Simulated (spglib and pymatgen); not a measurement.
# VAsRh: a form to analyse

This cell was written in a non-standard basis with a shifted origin.

```
CELL_PARAMETERS angstrom
     -5.59023     3.75311    -2.71455
     -3.84660     3.13626     6.63700
     -2.01382     4.50151    -9.04493
ATOMIC_POSITIONS crystal
  As 0.56607 0.46851 0.22321
  As 0.55039 0.97635 0.23105
  As 0.28879 0.47635 0.99265
  As 0.30447 0.96851 0.98481
  Rh 0.41694 0.57165 0.76920
  Rh 0.04104 0.07165 0.64510
  Rh 0.81382 0.87321 0.57076
  Rh 0.43792 0.37321 0.44666
  V  0.43102 0.75436 0.07241
  V  0.42384 0.19050 0.14345
  V  0.55874 0.69050 0.50855
  V  0.29612 0.25436 0.70731
```

Problem. Find the space group, the conventional cell and the occupied Wyckoff positions.

Solution. Orthorhombic, point group mmm, Pearson symbol oP12; the primitive cell holds 12 atoms. Sites, in one of the equivalent choices of origin:

Space group Pnma (No. 62); a = 6.119 Å, b = 3.906 Å, c = 7.309 Å, α = 90.00°, β = 90.00°, γ = 90.00°

```json
[
 {"atom": "V", "site": "4c", "symmetry": ".m.", "x": "0.0319", "y": "0.7500", "z": "0.1825"},
 {"atom": "As", "site": "4c", "symmetry": ".m.", "x": "0.2539", "y": "0.2500", "z": "0.3808"},
 {"atom": "Rh", "site": "4c", "symmetry": ".m.", "x": "0.3492", "y": "0.2500", "z": "0.0621"}
]
```

The structure is the DFT-relaxed one (GGA, GGA+U or r2SCAN) of Materials Project entry mp-20395. (spglib and pymatgen; tolerance 0.01 Å.)
